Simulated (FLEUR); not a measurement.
## Collinear magnetic orders of Cu/1 ML Fe on Cu(001), 2 substrate layers with FLEUR

Aim: find out whether Cu/1 ML Fe on Cu(001), 2 substrate layers carries moments, and which collinear order costs least.

Method: PBEsol; all-electron FLAPW film, Dirac cores, scalar-relativistic bands, in FLEUR MaX-R8.1.

Report form: the programs' logs are mostly left out.

## Step 1: The structure

The cell holds 4 atoms: 3 Cu and 1 Fe. Cell: a = 2.556 Å, b = 2.556 Å, c = 19.371 Å, α = 90.0°, β = 90.0°, γ = 90.0°. Pseudomorphic film on a typed substrate lattice, hard-sphere layer spacings, unrelaxed. Vacuum lies along c.

## Step 2: Start 1: ferro +

The parallel start comes first: it shows whether parallel moments hold.

inpgen writes inp.xml from crystal.txt; cutoffs, mixing, functional, smearing and local orbitals are then set in the file. The k list default-1 (kpts.xml, not shown) is a Γ-centred 10×10×1 mesh; where the ranks do not divide the number of points, some are split in two of half the weight.

inp.xml reads:

```
<?xml version="1.0" encoding="UTF-8" standalone="no"?>
<fleurInput fleurInputVersion="0.39">
   <comment>
      FeCu3
   </comment>
   <calculationSetup>
      <cutoffs Kmax="3.6" Gmax="10.8" GmaxXC="10.8" numbands="0"/>
      <scfLoop itmax="120" minDistance="0.00002" maxIterBroyd="15" imix="Anderson" alpha="0.03" precondParam="0.0" spinf="2.0" sdNocoIR="T"/>
      <coreElectrons ctail="T" frcor="F" kcrel="0" coretail_lmax="0"/>
      <xcFunctional name="PBEs" relativisticCorrections="F"/>
      <magnetism jspins="2"/>
      <soc l_soc="F" theta="0.0" phi="0.0" spav="F"/>
      <expertModes spex="0" secvar="F"/>
      <geometryOptimization l_f="F" forcealpha="1.0" forcemix="BFGS" epsdisp="0.00001" epsforce="0.00001"/>
      <ldaU l_linMix="F" mixParam="0.05" spinf="1.0"/>
   </calculationSetup>
   <cell>
      <bzIntegration valenceElectrons="49.0" mode="hist" fermiSmearingEnergy="0.00183747">
         <kPointListSelection listName="default-1"/>
         <xi:include xmlns:xi="http://www.w3.org/2001/XInclude" href="kpts.xml"> </xi:include>
      </bzIntegration>
      <xi:include xmlns:xi="http://www.w3.org/2001/XInclude" href="sym.xml"> </xi:include>
      <filmLattice scale="1.0" dVac="15.51" dTilda="18.01">
         <bravaisMatrixFilm>
            <row-1>    4.8305009121673983     0.0000000000000000</row-1>
            <row-2>    0.0000000000000000     4.8305009121673983</row-2>
         </bravaisMatrixFilm>
         <vacuumEnergyParameters vacuum="1" spinUp="-.25" spinDown="-.25"/>
         <vacuumEnergyParameters vacuum="2" spinUp="-.25" spinDown="-.25"/>
      </filmLattice>
   </cell>
   <atomSpecies>
      <species name="Copper (Cu)" element="Cu" atomicNumber="29">
         <mtSphere radius="2.28" gridPoints="753" logIncrement="0.016"/>
         <atomicCutoffs lmax="8" lnonsphr="6"/>
         <electronConfig flipSpins="F">
            <coreConfig>(1s1/2) (2s1/2) (2p1/2) (2p3/2) (3s1/2) (3p1/2) (3p3/2)</coreConfig>
            <valenceConfig>(4s1/2) (3d3/2) (3d5/2)</valenceConfig>
            <stateOccupation state="(4s1/2)" spinUp="0.500000" spinDown="0.500000"/>
         </electronConfig>
         <energyParameters s="4" p="4" d="3" f="4"/>
      </species>
      <species name="Iron (Fe) 2.801" element="Fe" atomicNumber="26">
         <mtSphere radius="2.28" gridPoints="753" logIncrement="0.016"/>
         <atomicCutoffs lmax="8" lnonsphr="6"/>
         <electronConfig flipSpins="F">
            <coreConfig>(1s1/2) (2s1/2) (2p1/2) (2p3/2)</coreConfig>
            <valenceConfig>(3s1/2) (3p1/2) (3p3/2) (4s1/2) (3d3/2) (3d5/2)</valenceConfig>
            <stateOccupation state="(3d3/2)" spinUp="1.4005" spinDown="0.9995"/>
            <stateOccupation state="(3d5/2)" spinUp="3.0" spinDown="0.6"/>
         </electronConfig>
         <energyParameters s="4" p="4" d="3" f="4"/>
         <lo type="SCLO" l="0" n="3" eDeriv="0"/>
         <lo type="SCLO" l="1" n="3" eDeriv="0"/>
      </species>
   </atomSpecies>
   <atomGroups>
      <atomGroup species="Copper (Cu)">
         <filmPos label="                   1">.0000000000 .0000000000 -5.0750017578</filmPos>
         <force calculate="T" relaxXYZ="TTT"/>
      </atomGroup>
      <atomGroup species="Copper (Cu)">
         <filmPos label="                   2">1.000/2.000 1.000/2.000 -1.6593196287</filmPos>
         <force calculate="T" relaxXYZ="TTT"/>
      </atomGroup>
      <atomGroup species="Iron (Fe) 2.801">
         <filmPos label="                   3">.0000000000 .0000000000 1.7078227615</filmPos>
         <force calculate="T" relaxXYZ="TTT"/>
      </atomGroup>
      <atomGroup species="Copper (Cu)">
         <filmPos label="                   4">1.000/2.000 1.000/2.000 5.0750017578</filmPos>
         <force calculate="T" relaxXYZ="TTT"/>
      </atomGroup>
   </atomGroups>
   <output dos="F" band="F" slice="F">
      <bandDOS minEnergy="-.5*Htr" maxEnergy="0.5*Htr" sigma="0.015" storeEVData="T"/>
      <plotting iplot="0" polar="F">
         <plot TwoD="T" vec1="  1.0  0.0  0.0" vec2="  0.0  1.0  0.0" vec3="  0.0  0.0  1.0" zero="  0.0  0.0 -0.5" file="plot"/>
      </plotting>
      <moessbauerParams electricFieldGradient="F" isomerShift="F" coreHyperfine="F" valenceHyperfine="F"/>
   </output>
</fleurInput>
```

crystal.txt reads:

```
FeCu3
&input film=T cartesian=F /
2.55619100000  0.00000000000  0.00000000000
0.00000000000  2.55619100000  0.00000000000
0.00000000000  0.00000000000  1.00000000000
1.8897261246
1.0 1.0 1.0

4
29 0.00000000000  0.00000000000  -5.07500175775
29 0.50000000000  0.50000000000  -1.65931962865
26 0.00000000000  0.00000000000  1.70782276148 : 2.801
29 0.50000000000  0.50000000000  5.07500175775

&kpt div1=10 div2=10 div3=1 gamma=T /
```

Command:

```bash
OMP_NUM_THREADS=1 inpgen -f crystal.txt > inpgen.log  # inp.xml is then edited as shown
OMP_NUM_THREADS=1 mpirun -n 4 fleur_MPI > fleur.log
```

It took 91 s on 4 MPI ranks of Arm Neoverse V1, shared host; peak memory 0.33 GiB; 6 min of CPU time.

Spin moment in the muffin-tin sphere by atom:

```
atom  spin moment in the muffin-tin sphere (μB)
 Cu1                                      -0.02
 Cu2                                       0.06
 Fe3                                       2.62
 Cu4                                       0.08
```

Numbers from this step:

```
free energy                                                       : -169599.5149 eV
program's band gap on this mesh (in a metal only a level spacing) : 0.02431 eV
magnetization                                                     : 2.720 μB
final state                                                       : ferromagnetic
```

After 43 cycles the largest moment stands at 2.62 μB.

## Step 3: Run 2 (antiferro q=(1/2,1/2,0) +-)

Another pattern of signs weighs the neighbour shells otherwise.

This order needs a doubled cell of 8 atoms. The mesh is halved along the doubled vector, so that both cells sample the same points. The k list default-1 (kpts.xml, not shown) is a Γ-centred 5×10×1 mesh.

Changes to inp.xml since step 2:

```diff
@@ -17,3 +17,3 @@
    <cell>
-      <bzIntegration valenceElectrons="49.0" mode="hist" fermiSmearingEnergy="0.00183747">
+      <bzIntegration valenceElectrons="98.0" mode="hist" fermiSmearingEnergy="0.00183747">
          <kPointListSelection listName="default-1"/>
@@ -24,4 +24,4 @@
          <bravaisMatrixFilm>
-            <row-1>    4.8305009121673983     0.0000000000000000</row-1>
-            <row-2>    0.0000000000000000     4.8305009121673983</row-2>
+            <row-1>    9.6610018243347966     0.0000000000000000</row-1>
+            <row-2>    4.8305009121673983     4.8305009121673983</row-2>
          </bravaisMatrixFilm>
@@ -55,2 +55,15 @@
       </species>
+      <species name="Iron (Fe) -2.801" element="Fe" atomicNumber="26">
+         <mtSphere radius="2.28" gridPoints="753" logIncrement="0.016"/>
+         <atomicCutoffs lmax="8" lnonsphr="6"/>
+         <electronConfig flipSpins="F">
+            <coreConfig>(1s1/2) (2s1/2) (2p1/2) (2p3/2)</coreConfig>
+            <valenceConfig>(3s1/2) (3p1/2) (3p3/2) (4s1/2) (3d3/2) (3d5/2)</valenceConfig>
+            <stateOccupation state="(3d3/2)" spinUp="0.9995" spinDown="1.4005"/>
+            <stateOccupation state="(3d5/2)" spinUp="0.6" spinDown="3.0"/>
+         </electronConfig>
+         <energyParameters s="4" p="4" d="3" f="4"/>
+         <lo type="SCLO" l="0" n="3" eDeriv="0"/>
+         <lo type="SCLO" l="1" n="3" eDeriv="0"/>
+      </species>
    </atomSpecies>
@@ -62,3 +75,8 @@
       <atomGroup species="Copper (Cu)">
-         <filmPos label="                   2">1.000/2.000 1.000/2.000 -1.6593196287</filmPos>
+         <filmPos label="                   2">1.000/2.000 .0000000000 -5.0750017578</filmPos>
+         <force calculate="T" relaxXYZ="TTT"/>
+      </atomGroup>
+      <atomGroup species="Copper (Cu)">
+         <filmPos label="                   3">.0000000000 1.000/2.000 -1.6593196287</filmPos>
+         <filmPos label="                   4">1.000/2.000 1.000/2.000 -1.6593196287</filmPos>
          <force calculate="T" relaxXYZ="TTT"/>
@@ -66,3 +84,7 @@
       <atomGroup species="Iron (Fe) 2.801">
-         <filmPos label="                   3">.0000000000 .0000000000 1.7078227615</filmPos>
+         <filmPos label="                   5">.0000000000 .0000000000 1.7078227615</filmPos>
+         <force calculate="T" relaxXYZ="TTT"/>
+      </atomGroup>
+      <atomGroup species="Iron (Fe) -2.801">
+         <filmPos label="                   6">1.000/2.000 .0000000000 1.7078227615</filmPos>
          <force calculate="T" relaxXYZ="TTT"/>
@@ -70,3 +92,4 @@
       <atomGroup species="Copper (Cu)">
-         <filmPos label="                   4">1.000/2.000 1.000/2.000 5.0750017578</filmPos>
+         <filmPos label="                   7">.0000000000 1.000/2.000 5.0750017578</filmPos>
+         <filmPos label="                   8">1.000/2.000 1.000/2.000 5.0750017578</filmPos>
          <force calculate="T" relaxXYZ="TTT"/>
```

crystal.txt reads:

```
FeCu3
&input film=T cartesian=F /
5.11238200000  0.00000000000  0.00000000000
2.55619100000  2.55619100000  0.00000000000
0.00000000000  0.00000000000  1.00000000000
1.8897261246
1.0 1.0 1.0

8
29 0.00000000000  0.00000000000  -5.07500175775
29 0.50000000000  0.00000000000  -5.07500175775
29 0.00000000000  0.50000000000  -1.65931962865
29 0.50000000000  0.50000000000  -1.65931962865
26 0.00000000000  0.00000000000  1.70782276148 : 2.801
26 0.50000000000  0.00000000000  1.70782276148 : -2.801
29 0.00000000000  0.50000000000  5.07500175775
29 0.50000000000  0.50000000000  5.07500175775

&kpt div1=5 div2=10 div3=1 gamma=T /
```

Wall time 6.9 min (4 MPI ranks); peak memory 0.64 GiB; 27 min of CPU time.

Spin moment in the muffin-tin sphere by atom:

```csv
atom,spin moment in the muffin-tin sphere (μB)
Cu1,0.02
Cu2,-0.02
Cu3,0.00
Cu4,0.00
Fe5,2.39
Fe6,-2.39
Cu7,0.00
Cu8,0.00
```

Read from the output:

```
free energy                                                       : -339198.2956 eV
program's band gap on this mesh (in a metal only a level spacing) : 0.03349 eV
magnetization                                                     : 0 μB
final state                                                       : antiferromagnetic
```

It lies 367 meV a seeded atom over the first start, and its largest moment is 2.39 μB against 2.62 μB.

## Step 4: Run 3 (antiferro q=(0,1/2,0) +-)

Reversing part of the moments tests the sign of the couplings between them.

The cell is doubled to 8 atoms to hold this order. The mesh is halved along the doubled vector, so that both cells sample the same points. The k list default-1 (kpts.xml, not shown) is a Γ-centred 10×5×1 mesh.

Changes to inp.xml since step 3:

```diff
@@ -24,4 +24,4 @@
          <bravaisMatrixFilm>
-            <row-1>    9.6610018243347966     0.0000000000000000</row-1>
-            <row-2>    4.8305009121673983     4.8305009121673983</row-2>
+            <row-1>    4.8305009121673983     0.0000000000000000</row-1>
+            <row-2>    0.0000000000000000     9.6610018243347966</row-2>
          </bravaisMatrixFilm>
@@ -75,3 +75,3 @@
       <atomGroup species="Copper (Cu)">
-         <filmPos label="                   2">1.000/2.000 .0000000000 -5.0750017578</filmPos>
+         <filmPos label="                   2">.0000000000 1.000/2.000 -5.0750017578</filmPos>
          <force calculate="T" relaxXYZ="TTT"/>
@@ -79,4 +79,4 @@
       <atomGroup species="Copper (Cu)">
-         <filmPos label="                   3">.0000000000 1.000/2.000 -1.6593196287</filmPos>
-         <filmPos label="                   4">1.000/2.000 1.000/2.000 -1.6593196287</filmPos>
+         <filmPos label="                   3">1.000/2.000 1.000/4.000 -1.6593196287</filmPos>
+         <filmPos label="                   4">1.000/2.000 -1.000/4.000 -1.6593196287</filmPos>
          <force calculate="T" relaxXYZ="TTT"/>
@@ -88,3 +88,3 @@
       <atomGroup species="Iron (Fe) -2.801">
-         <filmPos label="                   6">1.000/2.000 .0000000000 1.7078227615</filmPos>
+         <filmPos label="                   6">.0000000000 1.000/2.000 1.7078227615</filmPos>
          <force calculate="T" relaxXYZ="TTT"/>
@@ -92,4 +92,4 @@
       <atomGroup species="Copper (Cu)">
-         <filmPos label="                   7">.0000000000 1.000/2.000 5.0750017578</filmPos>
-         <filmPos label="                   8">1.000/2.000 1.000/2.000 5.0750017578</filmPos>
+         <filmPos label="                   7">1.000/2.000 1.000/4.000 5.0750017578</filmPos>
+         <filmPos label="                   8">1.000/2.000 -1.000/4.000 5.0750017578</filmPos>
          <force calculate="T" relaxXYZ="TTT"/>
```

crystal.txt reads:

```
FeCu3
&input film=T cartesian=F /
2.55619100000  0.00000000000  0.00000000000
0.00000000000  5.11238200000  0.00000000000
0.00000000000  0.00000000000  1.00000000000
1.8897261246
1.0 1.0 1.0

8
29 0.00000000000  0.00000000000  -5.07500175775
29 0.00000000000  0.50000000000  -5.07500175775
29 0.50000000000  0.25000000000  -1.65931962865
29 0.50000000000  0.75000000000  -1.65931962865
26 0.00000000000  0.00000000000  1.70782276148 : 2.801
26 0.00000000000  0.50000000000  1.70782276148 : -2.801
29 0.50000000000  0.25000000000  5.07500175775
29 0.50000000000  0.75000000000  5.07500175775

&kpt div1=10 div2=5 div3=1 gamma=T /
```

Elapsed: 6.7 min, on 4 MPI ranks; peak memory 0.65 GiB.

Spin moment in the muffin-tin sphere by atom:

```csv
atom,spin moment in the muffin-tin sphere (μB)
Cu1,0.00
Cu2,0.00
Cu3,0.00
Cu4,0.00
Fe5,2.50
Fe6,-2.50
Cu7,0.00
Cu8,0.00
```

Read from the output:

* free energy: -339198.5840 eV
* program's band gap on this mesh (in a metal only a level spacing): 0.01281 eV
* magnetization: 0 μB
* final state: antiferromagnetic

It lies 223 meV a seeded atom over the first start, and its largest moment is 2.50 μB against 2.62 μB.

## Step 5: Order 4, typed as no spin polarisation

Without spin polarisation no moment can form, so the difference from the other runs is what forming moments gains.

The k list default-1 (kpts.xml, not shown) is a Γ-centred 10×10×1 mesh.

inp.xml reads:

```
<?xml version="1.0" encoding="UTF-8" standalone="no"?>
<fleurInput fleurInputVersion="0.39">
   <comment>
      FeCu3
   </comment>
   <calculationSetup>
      <cutoffs Kmax="3.6" Gmax="10.8" GmaxXC="10.8" numbands="0"/>
      <scfLoop itmax="120" minDistance="0.00002" maxIterBroyd="15" imix="Anderson" alpha="0.03" precondParam="0.0" spinf="2.0" sdNocoIR="T"/>
      <coreElectrons ctail="T" frcor="F" kcrel="0" coretail_lmax="0"/>
      <xcFunctional name="PBEs" relativisticCorrections="F"/>
      <magnetism jspins="1"/>
      <soc l_soc="F" theta="0.0" phi="0.0" spav="F"/>
      <expertModes spex="0" secvar="F"/>
      <geometryOptimization l_f="F" forcealpha="1.0" forcemix="BFGS" epsdisp="0.00001" epsforce="0.00001"/>
      <ldaU l_linMix="F" mixParam="0.05" spinf="1.0"/>
   </calculationSetup>
   <cell>
      <bzIntegration valenceElectrons="49.0" mode="hist" fermiSmearingEnergy="0.00183747">
         <kPointListSelection listName="default-1"/>
         <xi:include xmlns:xi="http://www.w3.org/2001/XInclude" href="kpts.xml"> </xi:include>
      </bzIntegration>
      <xi:include xmlns:xi="http://www.w3.org/2001/XInclude" href="sym.xml"> </xi:include>
      <filmLattice scale="1.0" dVac="15.51" dTilda="18.01">
         <bravaisMatrixFilm>
            <row-1>    4.8305009121673983     0.0000000000000000</row-1>
            <row-2>    0.0000000000000000     4.8305009121673983</row-2>
         </bravaisMatrixFilm>
         <vacuumEnergyParameters vacuum="1" spinUp="-.25" spinDown="-.25"/>
         <vacuumEnergyParameters vacuum="2" spinUp="-.25" spinDown="-.25"/>
      </filmLattice>
   </cell>
   <atomSpecies>
      <species name="Copper (Cu)" element="Cu" atomicNumber="29">
         <mtSphere radius="2.28" gridPoints="753" logIncrement="0.016"/>
         <atomicCutoffs lmax="8" lnonsphr="6"/>
         <electronConfig flipSpins="F">
            <coreConfig>(1s1/2) (2s1/2) (2p1/2) (2p3/2) (3s1/2) (3p1/2) (3p3/2)</coreConfig>
            <valenceConfig>(4s1/2) (3d3/2) (3d5/2)</valenceConfig>
            <stateOccupation state="(4s1/2)" spinUp="0.500000" spinDown="0.500000"/>
         </electronConfig>
         <energyParameters s="4" p="4" d="3" f="4"/>
      </species>
      <species name="Iron (Fe)" element="Fe" atomicNumber="26">
         <mtSphere radius="2.28" gridPoints="753" logIncrement="0.016"/>
         <atomicCutoffs lmax="8" lnonsphr="6"/>
         <electronConfig flipSpins="F">
            <coreConfig>(1s1/2) (2s1/2) (2p1/2) (2p3/2)</coreConfig>
            <valenceConfig>(3s1/2) (3p1/2) (3p3/2) (4s1/2) (3d3/2) (3d5/2)</valenceConfig>
            <stateOccupation state="(3d3/2)" spinUp="1.200000" spinDown="1.200000"/>
            <stateOccupation state="(3d5/2)" spinUp="1.800000" spinDown="1.800000"/>
         </electronConfig>
         <energyParameters s="4" p="4" d="3" f="4"/>
         <lo type="SCLO" l="0" n="3" eDeriv="0"/>
         <lo type="SCLO" l="1" n="3" eDeriv="0"/>
      </species>
   </atomSpecies>
   <atomGroups>
      <atomGroup species="Copper (Cu)">
         <filmPos label="                   1">.0000000000 .0000000000 -5.0750017578</filmPos>
         <force calculate="T" relaxXYZ="TTT"/>
      </atomGroup>
      <atomGroup species="Copper (Cu)">
         <filmPos label="                   2">1.000/2.000 1.000/2.000 -1.6593196287</filmPos>
         <force calculate="T" relaxXYZ="TTT"/>
      </atomGroup>
      <atomGroup species="Iron (Fe)">
         <filmPos label="                   3">.0000000000 .0000000000 1.7078227615</filmPos>
         <force calculate="T" relaxXYZ="TTT"/>
      </atomGroup>
      <atomGroup species="Copper (Cu)">
         <filmPos label="                   4">1.000/2.000 1.000/2.000 5.0750017578</filmPos>
         <force calculate="T" relaxXYZ="TTT"/>
      </atomGroup>
   </atomGroups>
   <output dos="F" band="F" slice="F">
      <bandDOS minEnergy="-.5*Htr" maxEnergy="0.5*Htr" sigma="0.015" storeEVData="T"/>
      <plotting iplot="0" polar="F">
         <plot TwoD="T" vec1="  1.0  0.0  0.0" vec2="  0.0  1.0  0.0" vec3="  0.0  0.0  1.0" zero="  0.0  0.0 -0.5" file="plot"/>
      </plotting>
      <moessbauerParams electricFieldGradient="F" isomerShift="F" coreHyperfine="F" valenceHyperfine="F"/>
   </output>
</fleurInput>
```

crystal.txt reads:

```
FeCu3
&input film=T cartesian=F /
2.55619100000  0.00000000000  0.00000000000
0.00000000000  2.55619100000  0.00000000000
0.00000000000  0.00000000000  1.00000000000
1.8897261246
1.0 1.0 1.0

4
29 0.00000000000  0.00000000000  -5.07500175775
29 0.50000000000  0.50000000000  -1.65931962865
26 0.00000000000  0.00000000000  1.70782276148
29 0.50000000000  0.50000000000  5.07500175775

&kpt div1=10 div2=10 div3=1 gamma=T /
```

It took 44 s on 4 MPI ranks; peak memory 0.27 GiB; 2.9 min of CPU time.

Read from the output:

```
free energy                                                       : -169598.8766 eV
program's band gap on this mesh (in a metal only a level spacing) : 0.03996 eV
final state                                                       : non-magnetic (no spin polarisation)
```

It lies 638 meV a seeded atom over the first start.

(Part 1 of 2 ends here.)

[Logs and program files are shortened in this print: banners, set-up blocks, solver, clock and traceback lines can be left out without a mark of their own.]

[Logs are printed without paths, hosts, clocks, repeated set-up lines and the standing remarks that a program may print on its own settings, such as how far it seeks lower states.]

[Hosts, paths, dates, database ids (printed as entryN), source tags and the programs' standing remarks are cut or masked in the printed files.]

[Where a cell is said to come from a database of computed structures, the database is the Materials Project.]
